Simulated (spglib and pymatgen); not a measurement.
Simulated powder pattern, Fe Kα, λ = 1.93735 Å (kinematic, ideal powder, no thermal factors, no anomalous dispersion; the 14 strongest lines at most, above 1 %, up to 2θ = 90°):

```csv
2θ (°),I/Imax (%)
17.87,97
18.80,40
20.86,41
21.28,82
34.62,71
34.86,72
35.49,100
36.10,79
39.45,36
43.33,42
47.39,46
52.38,37
54.54,47
55.12,39
```

Which structure gives this pattern?
A) CsDyBr3, P4/mbm (No. 127), a = b = 8.0174 Å, c = 5.7298 Å, α = β = γ = 90.00°
B) Na3DyBr6, P2₁/c (No. 14), a = 7.1917 Å, b = 7.6747 Å, c = 12.8111 Å, α = γ = 90.00°, β = 123.33°
C) NaFeBr4, Pnma (No. 62), a = 13.7592 Å, b = 7.5392 Å, c = 7.4782 Å, α = β = γ = 90.00°
D) NaAlBr4, Pnma (No. 62), a = 13.8099 Å, b = 7.5219 Å, c = 7.5243 Å, α = β = γ = 90.00°

B, Na3DyBr6, P2₁/c (No. 14), a = 7.1917 Å, b = 7.6747 Å, c = 12.8111 Å, α = γ = 90.00°, β = 123.33°

Other candidates: NaFeBr4, DFT-relaxed, Materials Project mp-1210192; CsDyBr3, DFT-relaxed, Materials Project mp-1079040; NaAlBr4, DFT-relaxed, Materials Project mp-1210155.

The structure is the DFT-relaxed one (GGA, GGA+U or r2SCAN) of Materials Project entry mp-1210536. By spglib and pymatgen, symprec 0.01 Å.
